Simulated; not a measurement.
# The 2H-YI2 bilayer (2H stacking) between two gates, part 2 of 3

How do the bands of the 2H-YI2 bilayer (2H stacking) follow a displacement field between two gates?

Plane-wave DFT, PBEsol-D3(BJ), built-in PAW.

So far. Step 2 (Relaxation): The lattice constant a goes from 4.233 to 3.959 Å.

## Step 3: Gated layer, displacement field 0

The slab is cut off from its images along the normal. Two sheets of opposite charge stand for the gates, so the stack stays neutral in a displacement field; barriers ahead of the sheets keep electrons from leaking to them. The uncharged case sets the zero.

The cell differs from the one that the last finished run ended in (c 54.355 → 52.903 Å).

input.yaml reads:

```yaml
crystal:
  lattice:
    - [3.959027969, 0.0, 0.0]
    - [-1.9795139845, 3.4286187954, 0.0]
    - [0.0, 0.0, 52.9032791599]
  atoms:
    - { symbol: I, position: [0.3333333333, 0.6666666667, 0.3941154562], spin: 0.01 }
    - { symbol: "Y", position: [0.0, 0.0, 0.4320592448], spin: 0.34 }
    - { symbol: I, position: [0.3333333333, 0.6666666667, 0.4698397995], spin: 0.01 }
    - { symbol: I, position: [0.0, 0.0, 0.5301602005], spin: 0.01 }
    - { symbol: "Y", position: [0.3333333333, 0.6666666667, 0.5679407552], spin: 0.34 }
    - { symbol: I, position: [0.0, 0.0, 0.6058845438], spin: 0.01 }
  periodic: [true, true, false]
  symmetry: { detect: true }
magnetization:
  spin_polarized: true
kpoints:
  mp_grid: { grid: [24, 24, 1] }
  band_path:
    path: [[0, 0, 0], [0.5, 0, 0], [0.33333333, 0.33333333, 0], [0, 0, 0]]
    npoints: 16
hamiltonian:
  xc: pbesol
  dispersion: d3bj
scf:
  occupations: { method: fermi_dirac, width: 0.02585 }
  convergence: { dr2_threshold: 1.0e-10 }
output:
  forces: true
  eigenvalues: true
  dos: { projected: true, e_range: [-3, 3], de: 0.01 }
  write_potential: true
  write_density: true
  volumetric_format: npy
  elf: true
external_charges:
  - { charge: 0, barrier: 10, axis: 3, height: 34.553, sigma: 0.25 }
  - { charge: 0, barrier: 10, axis: 3, height: 18.35, sigma: 0.25 }
```

Command:

```bash
dft run input.yaml --threads 8 --pin off --max-ram 12288MiB --backend cpu --events-out ev --progress --plain --runs-dir out
```

Numbers of over 12 decimals in the logs are rounded to 6 here.

Log:

```text
[...]
Crystal: 6 atoms, lattice volume = 718.109 Å³
Basis set: ecut = 420 eV, 14205 PW (Γ), exchange–correlation on 54×54×720 points (8 copies of the dense FFT grid, shifted against one another)
Bands: 55, of which v1, the nominal top of the filled ones, is band 45 counted from 1 (44 counted from 0)
Symmetry: 6 space group operations
k-points: 61 of 576 (time reversal used)
[...]
Starting moments: Σ|m| = 0.72 μB on 6 of 6 sites
[...]
SCF iter   1: F=—  HF=-37328.849858 eV  |F-HF|=—  |Δ(HF+E_count)|=         —  Δρ=4.85e-3 (↑4.48e-3 ↓4.85e-3)  dr2=2.95e0  dr2_m=9.02e-3  M=0.353 μB ∫|m|=0.373 μB  β_m=0.30  ethr=3.10e-3  ⟨swp⟩=21.3  Hψ=47105  notcnv=0
[...]
SCF iter  17: F=-37328.816399 eV  HF=-37328.816399 eV  |F-HF|=1.75e-10  |Δ(HF+E_count)|=   1.18e-9  Δρ=4.42e-8 (↑3.80e-8 ↓4.42e-8)  dr2=5.58e-11  dr2_m=5.73e-12  M=1.793 μB ∫|m|=1.850 μB  ethr=1.00e-12  ⟨swp⟩=24.8  Hψ=54907  notcnv=0
SCF 1 converged in 17 iterations: F = -37328.816399 eV  dr2 = 5.58e-11
  Residual-converged pass: ⟨swp⟩=1.0  Hψ=7199  notcnv=0  max |occ|·‖R‖ = 7.1e-9 eV (tolerance 1.0e-8 eV)  dr2=5.58e-11  dr2_m=5.73e-12  dr2_onsite=2.20e-12  max |Δocc| = 6.9e-13
[...]
NSCF: frozen V_eff on 49 k-points
SCF converged after 17 iterations
Magnetization: 1.7934 μB (45.8967 up, 44.1033 down)
Absolute magnetization: 1.8521 μB (∫|ρ↑−ρ↓|, with the PAW one-centre terms)
[...]
Per-site moments (μB) at R_I (Å): [(0.012884, 1.254847), (0.349069, 1.252499), (0.012287, 1.252499), (0.012287, 1.252499), (0.349067, 1.252499), (0.012884, 1.254847)]
Free energy (F): -37328.816399 eV
[...]
Internal energy: -37328.812397 eV  (E = F + TS)
E sigma→0 (E₀):  -37328.814398 eV
Entropy (-TS):   -0.004002 eV (-0.667 meV/atom)
Fermi energy:    -3.396174 eV
[...]
--- Forces (eV/Å), atoms and charges each counted from 1 ---
  atom   1  I     -0.00000000     0.00000000     0.19298449
  atom   2  Y      0.00000000     0.00000000     0.01213055
  atom   3  I      0.00000000     0.00000000     0.00343505
  atom   4  I     -0.00000000    -0.00000000    -0.00343249
  atom   5  Y      0.00000000    -0.00000000    -0.01213661
  atom   6  I      0.00000000    -0.00000000    -0.19316290
  external charge   1     0.00000000     0.00000000     0.20942464
  external charge   2     0.00000000     0.00000000    -0.20924286
  max |Σ_I F_I| component, the external charges' with the atoms': 1.34e-7 eV/Å
--- Band table (eV; the first three rows and the last of 122) ---
  k-point 0 ↑: bands = [... 41 lower, -6.0650, -5.9790, -5.9790, -3.5228, -3.2202, -1.9510, -1.9510, -1.8447, ... 6 higher]
  k-point 1 ↑: bands = [... 41 lower, -6.0881, -6.0347, -6.0009, -3.5205, -3.2419, -1.9632, -1.9437, -1.8836, ... 6 higher]
  k-point 2 ↑: bands = [... 41 lower, -6.1900, -6.1520, -6.0635, -3.5189, -3.3129, -1.9850, -1.9710, -1.9192, ... 6 higher]
  k-point 60 ↓: bands = [... 41 lower, -7.6531, -6.9298, -6.9298, -2.4087, -2.2729, -1.2740, -0.8194, -0.8194, ... 6 higher]
```

It took 3 min on 8 threads of Arm Neoverse V2, shared host; peak memory 4 GiB; 24 min of CPU time.

In the SCF lines HF is the Harris–Foulkes energy and dr2 the Hartree energy of the density residual, in eV; the loop may stop once dr2 is under the threshold and the program's other checks hold. Hψ counts applications of the Hamiltonian.

Numbers from this step:

| Item | Value |
| --- | --- |
| energy at zero smearing | -37328.8144 eV |
| total moment | 1.793 μB |
| site moments | 0.01288, 0.3491, 0.01229, 0.01229, 0.3491, 0.01288 μB |
| potential beyond the upper barrier and gate, less the barrier, from the Fermi level | 3.396 eV |

Running mean over a fixed 2.8 Å (it still follows the layers) of the planar mean; beyond a gate it holds the 10 eV model barrier. The electron's electrostatic potential energy less the Fermi level by z:

```csv
z (Å),electron's electrostatic potential energy less the Fermi level (eV)
4,13.4
6,13.4
8,13.4
10,13.4
12,13.4
14,13.4
16,13.4
18,9.59
20,-0.273
22,-6.23
24,-5.68
26,-0.396
28,-2.46
30,-6.50
32,-2.73
34,5.34
36,13.1
38,13.4
40,13.4
42,13.4
44,13.4
46,13.4
48,13.4
```

The density of states has structure finer than the step of the table below, so its rows give means over 0.1 eV, whole bins alone (the curve runs from -3 to 1.74 eV). Peaks (eV: height): total -0.40: 4.60, -0.13: 3.63, 0.47: 4.76, 0.55: 6.00, 1.23: 2.12, 1.44: 4.57, 1.69: 4.34; up -0.47: 3.89, -0.40: 4.60, -0.13: 3.63, 1.23: 2.12, 1.44: 4.57, 1.56: 2.93; down 0.38: 3.94, 0.47: 4.76, 0.55: 6.00, 1.69: 2.02.

The density of states by energy, zero at the Fermi level; means over each step; values in states/eV a cell:

```csv
energy (eV),total,up,down
-2.9,5.47,2.21,3.26
-2.8,3.10,0.999,2.10
-2.7,1.71,0.711,0.994
-2.6,0.756,0.228,0.528
-2.5,0.0303,0,0.0303
-2.4,0,0,0
-2.3,0,0,0
-2.2,0,0,0
-2.1,0,0,0
-2.0,0,0,0
-1.9,0,0,0
-1.8,0,0,0
-1.7,0,0,0
-1.6,0,0,0
-1.5,0,0,0
-1.4,0,0,0
-1.3,0,0,0
-1.2,0,0,0
-1.1,0,0,0
-1.0,0,0,0
-0.9,0.750,0.750,0
-0.8,1.02,1.02,0
-0.7,2.03,2.03,0
-0.6,2.27,2.27,0
-0.5,3.03,3.03,0
-0.4,3.48,3.48,0
-0.3,2.37,2.37,0
-0.2,1.99,1.99,0
-0.1,2.08,1.57,0.512
0.0,1.71,0.767,0.942
0.1,2.21,0.515,1.70
0.2,2.23,0.0843,2.15
0.3,2.50,0,2.50
0.4,3.29,0,3.29
0.5,4.17,0,4.17
0.6,2.11,0,2.11
0.7,1.06,0,1.06
0.8,0.634,0,0.634
0.9,0.516,0,0.516
1.0,0.275,0,0.275
1.1,0.384,0.262,0.122
1.2,1.50,1.50,0
1.3,1.18,1.18,0
1.4,1.64,1.64,0
1.5,2.69,2.64,0.0512
1.6,3.58,2.54,1.03
```

Projected DOS per atom over height of the atomic layer and energy from the Fermi level. Layers: I Y I I Y I from below.

Values in states/eV, 22 rows by 6 columns, each cell a mean:
```
0.16 1.32 0.16 0.16 1.32 0.16
0.11 0.75 0.10 0.10 0.75 0.11
0.06 0.43 0.06 0.06 0.43 0.06
0.01 0.15 0.01 0.01 0.15 0.01
0.01 0.34 0.02 0.02 0.34 0.01
0.07 1.28 0.07 0.07 1.28 0.07
0.05 1.24 0.05 0.05 1.24 0.05
0.05 0.89 0.05 0.05 0.89 0.05
0.07 0.81 0.06 0.06 0.81 0.07
0.07 1.10 0.07 0.07 1.10 0.07
0.07 1.17 0.07 0.07 1.17 0.07
0.04 0.65 0.04 0.04 0.65 0.04
0.01 0.15 0.01 0.01 0.15 0.01
0.00 0.00 0.00 0.00 0.00 0.00
0.00 0.00 0.00 0.00 0.00 0.00
0.00 0.00 0.00 0.00 0.00 0.00
0.00 0.00 0.00 0.00 0.00 0.00
0.00 0.00 0.00 0.00 0.00 0.00
0.00 0.00 0.00 0.00 0.00 0.00
0.01 0.00 0.02 0.02 0.00 0.01
0.37 0.10 0.31 0.31 0.10 0.37
1.24 0.34 1.06 1.06 0.34 1.24
```
Columns: height of the atomic layer (Å) from 20.9 to 32.1 (not evenly spaced); rows upwards: energy from the Fermi level (eV) from -2.98 to 1.72.

Projected DOS per atom, spin up over height of the atomic layer and energy from the Fermi level. Layers: I Y I I Y I from below.

Ten even steps from '_' (0.00 states/eV) to '@' (1.17 states/eV), each cell a mean:
```
__##____##__
__**____**__
__--____--__
____________
____________
____________
____________
__..____..__
__++____++__
__@@____@@__
__@@____@@__
__++____++__
__..____..__
____________
____________
____________
____________
____________
____________
____________
..__....__..
==..----..==
```
Columns: height of the atomic layer (Å) from 20.9 to 32.1 (not evenly spaced); rows upwards: energy from the Fermi level (eV) from -2.98 to 1.72.

Projected DOS per atom, spin down over height of the atomic layer and energy from the Fermi level. Layers: I Y I I Y I from below.

Ten even steps from '_' (0.00 states/eV) to '@' (1.28 states/eV), each cell a mean:
```
__--____--__
____________
____________
__..____..__
__::____::__
__@@____@@__
__@@____@@__
__++____++__
__..____..__
____________
____________
____________
____________
____________
____________
____________
____________
____________
____________
____________
..__....__..
++..++++..++
```
Columns: height of the atomic layer (Å) from 20.9 to 32.1 (not evenly spaced); rows upwards: energy from the Fermi level (eV) from -2.98 to 1.72.

Deep bands are left out, so band numbers here count from the lowest band kept and differ from the log's. Electronic bands along the path, in eV, zero at the Fermi level; # counts the bands kept:

```csv
point,up #13,up #14,up #15,up #16,down #13,down #14,down #15,down #16
Γ,-0.13,0.18,1.45,1.45,0.50,0.69,1.95,1.95
halfway,-0.54,-0.41,1.35,1.65,0.25,0.39,1.79,2.05
M,-0.94,-0.76,2.08,2.13,-0.11,0.08,2.33,2.41
halfway,-0.47,-0.30,2.19,2.30,0.40,0.57,2.40,2.79
K,0.03,0.17,1.92,1.97,0.99,1.12,2.12,2.58
halfway,-0.45,-0.36,1.16,1.52,0.38,0.48,1.58,1.93
Γ,-0.13,0.18,1.45,1.45,0.50,0.69,1.95,1.95
```

Force by atom:

```csv
atom,x (eV/Å),y (eV/Å),z (eV/Å),size
I1,0.000,0.000,0.193,0.193
Y2,0.000,0.000,0.012,0.012
I3,0.000,0.000,0.003,0.003
I4,0.000,0.000,-0.003,0.003
Y5,0.000,0.000,-0.012,0.012
I6,0.000,0.000,-0.193,0.193
```

Spin density in the ca plane at fractional y = 0.667, with atoms of I and Y within 0.2 Å of it.

Ten even steps from '0' (-0.005 e/Å³) to '9' (0.083 e/Å³), each cell a mean:
```
00000000000000000000011356421000000000000013
00000000000000000000011367521100000000000013
00000000000000000000011356421000000000000013
00000000000000000000001234311000000000000112
00000000000000000000000122110000000000011112
00000000000000000000000001000000000000112344
00000000000000000100000000000000010000112479
00000000000000000000000011000000000000112244
00000000000000000000000122110000000000011112
00000000000000000000001244311000000000000112
```
Columns run along c (16.0 Å, from fractional 0.26 to 0.56 of the cell), rows up along a (4.0 Å). Atoms in or near the plane, at fractional coordinates: I at (0.39, 0.33), I at (0.47, 0.33).

ELF of down spins in the ca plane at fractional y = 0.667, with atoms of I and Y within 0.2 Å of it. It is the smooth field of the valence electrons, not physical close to the nuclei.

Ten even steps from '0' (0.00) to '9' (0.85), each cell a mean:
```
00000000000000001234431112112444310158888863
00000000000000000001110123200111000168888874
00000000000000012355542011113555410147888862
00000000000000257888886200148888862025777521
00000000000002579876678621378767886101343126
00000000000002689753367732587433688300010059
00000000000003699744257732576333588300000069
00000000000002689853467731587534787200111049
00000000000001479877778511378777885102444215
00000000000000246888886200137888861025777631
```
Columns run along c (16.0 Å, from fractional 0.26 to 0.56 of the cell), rows up along a (4.0 Å). Atoms in or near the plane, at fractional coordinates: I at (0.39, 0.33), I at (0.47, 0.33).

ELF in the ca plane at fractional y = 0.667, with atoms of I and Y within 0.2 Å of it. It is the smooth field of the valence electrons, not physical close to the nuclei.

Ten even steps from '0' (0.00) to '9' (0.85), each cell a mean:
```
00000000000000001234431122112344310157888753
00000000000000000001110133200111000168888864
00000000000000012345541112112455410147888752
00000000000000257888886211137888862025777521
00000000000002579876678521378767886101343116
00000000000002689753367631476433688300011159
00000000000003699743257631476333588300000169
00000000000002689853467621477534787200111149
00000000000001479877778511268777885102444215
00000000000000246888885211136888851025777621
```
Columns run along c (16.0 Å, from fractional 0.26 to 0.56 of the cell), rows up along a (4.0 Å). Atoms in or near the plane, at fractional coordinates: I at (0.39, 0.33), I at (0.47, 0.33).

There is no gap.

## Step 4: Gated layer, displacement field 0.543 V/nm

input.yaml, as its differences from that of step 3:

```diff
@@ -30,3 +30,2 @@
   eigenvalues: true
-  dos: { projected: true, e_range: [-3, 3], de: 0.01 }
   write_potential: true
@@ -34,5 +33,6 @@
   volumetric_format: npy
-  elf: true
 external_charges:
   - { charge: 0, barrier: 10, axis: 3, height: 34.553, sigma: 0.25 }
+  - { charge: -0.004072, axis: 3, height: 36.053, sigma: 0.33 }
   - { charge: 0, barrier: 10, axis: 3, height: 18.35, sigma: 0.25 }
+  - { charge: 0.004072, axis: 3, height: 16.85, sigma: 0.33 }
```

Log:

```text
[...]
Crystal: 6 atoms, lattice volume = 718.109 Å³
Basis set: ecut = 420 eV, 14205 PW (Γ), exchange–correlation on 54×54×720 points (8 copies of the dense FFT grid, shifted against one another)
Bands: 55, of which v1, the nominal top of the filled ones, is band 45 counted from 1 (44 counted from 0)
Symmetry: 6 space group operations
k-points: 61 of 576 (time reversal used)
[...]
Starting moments: Σ|m| = 0.72 μB on 6 of 6 sites
[...]
SCF iter   1: F=—  HF=-37328.849575 eV  |F-HF|=—  |Δ(HF+E_count)|=         —  Δρ=4.85e-3 (↑4.48e-3 ↓4.85e-3)  dr2=2.95e0  dr2_m=9.02e-3  M=0.353 μB ∫|m|=0.373 μB  β_m=0.30  ethr=3.10e-3  ⟨swp⟩=21.4  Hψ=47604  notcnv=0
[...]
SCF iter  18: F=-37328.815751 eV  HF=-37328.815751 eV  |F-HF|=4.37e-10  |Δ(HF+E_count)|=  1.53e-10  Δρ=2.79e-8 (↑2.52e-8 ↓2.79e-8)  dr2=2.70e-11  dr2_m=2.60e-12  M=1.793 μB ∫|m|=1.850 μB  ethr=1.00e-12  ⟨swp⟩=25.0  Hψ=50779  notcnv=0
SCF 1 converged in 18 iterations: F = -37328.815751 eV  dr2 = 2.70e-11
[...]
SCF converged after 18 iterations
Magnetization: 1.7932 μB (45.8966 up, 44.1034 down)
Absolute magnetization: 1.8519 μB (∫|ρ↑−ρ↓|, with the PAW one-centre terms)
[...]
Per-site moments (μB) at R_I (Å): [(0.012957, 1.254847), (0.348494, 1.252499), (0.012347, 1.252499), (0.012223, 1.252499), (0.349554, 1.252499), (0.012807, 1.254847)]
Free energy (F): -37328.815751 eV
[...]
Internal energy: -37328.811748 eV  (E = F + TS)
E sigma→0 (E₀):  -37328.813749 eV
Entropy (-TS):   -0.004003 eV (-0.667 meV/atom)
Fermi energy:    -3.396309 eV
[...]
--- Forces (eV/Å), atoms and charges each counted from 1 ---
  atom   1  I      0.00000000     0.00000000     0.19005462
  atom   2  Y      0.00000000     0.00000000     0.01933558
  atom   3  I     -0.00000000     0.00000000     0.00164488
  atom   4  I      0.00000000    -0.00000000    -0.00516816
  atom   5  Y      0.00000000    -0.00000000    -0.00487465
  atom   6  I      0.00000000    -0.00000000    -0.19601018
  external charge   1     0.00000000     0.00000000     0.20685996
  external charge   2     0.00000000     0.00000000    -0.00011112
  external charge   3     0.00000000     0.00000000    -0.21184098
  external charge   4     0.00000000     0.00000000     0.00010988
  max |Σ_I F_I| component, the external charges' with the atoms': 1.87e-7 eV/Å
--- Band table (eV; the first three rows and the last of 122) ---
  k-point 0 ↑: bands = [... 41 lower, -6.0654, -5.9786, -5.9786, -3.5229, -3.2202, -1.9511, -1.9511, -1.8447, ... 6 higher]
  k-point 1 ↑: bands = [... 41 lower, -6.0884, -6.0343, -6.0005, -3.5206, -3.2419, -1.9633, -1.9439, -1.8836, ... 6 higher]
  k-point 2 ↑: bands = [... 41 lower, -6.1896, -6.1522, -6.0631, -3.5190, -3.3129, -1.9858, -1.9704, -1.9193, ... 6 higher]
  k-point 60 ↓: bands = [... 41 lower, -7.6482, -6.9358, -6.9238, -2.4090, -2.2730, -1.2741, -0.8224, -0.8166, ... 6 higher]
```

Run time: 3 min. Hardware: 8 threads; peak memory 4 GiB.

This step gave:

```yaml
energy_at_zero_smearing: -37328.8137 eV
site_moments: 0.01296, 0.3485, 0.01235, 0.01222, 0.3496, 0.01281 μB
potential_beyond_the_upper_barrier_and_gate_less_the_barrier_from_the_fermi_level: 3.566 eV
```

Deep bands are left out, so band numbers here count from the lowest band kept and differ from the log's. Electronic bands along the path, in eV, zero at the Fermi level; # counts the bands kept:

```csv
point,up #13,up #14,up #15,up #16,down #13,down #14,down #15,down #16
Γ,-0.13,0.18,1.45,1.45,0.50,0.69,1.95,1.95
halfway,-0.54,-0.41,1.35,1.65,0.25,0.39,1.79,2.05
M,-0.94,-0.76,2.08,2.13,-0.11,0.08,2.33,2.41
halfway,-0.47,-0.30,2.19,2.30,0.40,0.57,2.40,2.79
K,0.03,0.17,1.92,1.97,0.99,1.12,2.12,2.57
halfway,-0.45,-0.36,1.16,1.52,0.38,0.48,1.58,1.93
Γ,-0.13,0.18,1.45,1.45,0.50,0.69,1.95,1.95
```

Force by atom:

```csv
atom,x (eV/Å),y (eV/Å),z (eV/Å),size
I1,0.000,0.000,0.190,0.190
Y2,0.000,0.000,0.019,0.019
I3,0.000,0.000,0.002,0.002
I4,0.000,0.000,-0.005,0.005
Y5,0.000,0.000,-0.005,0.005
I6,0.000,0.000,-0.196,0.196
```

There is no gap.

Of the bands kept, 3 cross the Fermi level on this path, both spins counted.

## Step 5: Gated layer, displacement field 1.09 V/nm

input.yaml, as its differences from that of step 4:

```diff
@@ -35,4 +35,4 @@
   - { charge: 0, barrier: 10, axis: 3, height: 34.553, sigma: 0.25 }
-  - { charge: -0.004072, axis: 3, height: 36.053, sigma: 0.33 }
+  - { charge: -0.008144, axis: 3, height: 36.053, sigma: 0.33 }
   - { charge: 0, barrier: 10, axis: 3, height: 18.35, sigma: 0.25 }
-  - { charge: 0.004072, axis: 3, height: 16.85, sigma: 0.33 }
+  - { charge: 0.008144, axis: 3, height: 16.85, sigma: 0.33 }
```

Log:

```text
[...]
Crystal: 6 atoms, lattice volume = 718.109 Å³
Basis set: ecut = 420 eV, 14205 PW (Γ), exchange–correlation on 54×54×720 points (8 copies of the dense FFT grid, shifted against one another)
Bands: 55, of which v1, the nominal top of the filled ones, is band 45 counted from 1 (44 counted from 0)
Symmetry: 6 space group operations
k-points: 61 of 576 (time reversal used)
[...]
k-point 0 ↑: bands = [... 41 lower, -6.0666, -5.9773, -5.9773, -3.5233, -3.2202, -1.9515, -1.9515, -1.8447, ... 6 higher]
  k-point 1 ↑: bands = [... 41 lower, -6.0895, -6.0331, -5.9992, -3.5210, -3.2419, -1.9638, -1.9442, -1.8835, ... 6 higher]
  k-point 2 ↑: bands = [... 41 lower, -6.1886, -6.1529, -6.0618, -3.5194, -3.3128, -1.9878, -1.9687, -1.9197, ... 6 higher]
  k-point 60 ↓: bands = [... 41 lower, -7.6433, -6.9418, -6.9179, -2.4099, -2.2731, -1.2746, -0.8256, -0.8142, ... 6 higher]
[key lines of the parts left out:]
SCF converged after 21 iterations
Magnetization: 1.7925 μB (45.8963 up, 44.1037 down)
Free energy (F): -37328.813805 eV
Fermi energy:    -3.396722 eV
```

Elapsed: 3.2 min, on 8 threads; peak memory 4 GiB; 25 min of CPU time.

Deep bands are left out, so band numbers here count from the lowest band kept and differ from the log's. Electronic bands along the path, in eV, zero at the Fermi level; # counts the bands kept:

```csv
point,up #13,up #14,up #15,up #16,down #13,down #14,down #15,down #16
Γ,-0.13,0.18,1.45,1.45,0.50,0.69,1.95,1.95
halfway,-0.54,-0.40,1.35,1.65,0.25,0.39,1.79,2.05
M,-0.94,-0.76,2.08,2.13,-0.11,0.08,2.33,2.41
halfway,-0.47,-0.30,2.19,2.30,0.40,0.57,2.40,2.78
K,0.03,0.17,1.92,1.97,0.99,1.12,2.12,2.57
halfway,-0.45,-0.36,1.16,1.52,0.38,0.48,1.58,1.93
Γ,-0.13,0.18,1.45,1.45,0.50,0.69,1.95,1.95
```

There is no gap.

Of the bands kept, 3 cross the Fermi level on this path, both spins counted.

(Continued in part 3 of 3.)

[Logs are printed without paths, hosts, clocks, repeated set-up lines and the standing remarks that a program may print on its own settings, such as how far it seeks lower states.]

[Hosts, paths, dates, database ids (printed as entryN), source tags and the programs' standing remarks are cut or masked in the printed files.]

[Maps of the electrostatic potential energy from the program leave out the sawtooth potential of an applied field or a dipole correction, so their vacuum need not be flat; planar profiles and work functions include it.]

[The density of states shown here was stored with 400 of the rows of the run's finer table, so its peaks can read low, often by over a quarter, or be missed, and its means over a window can be off by a tenth or more.]
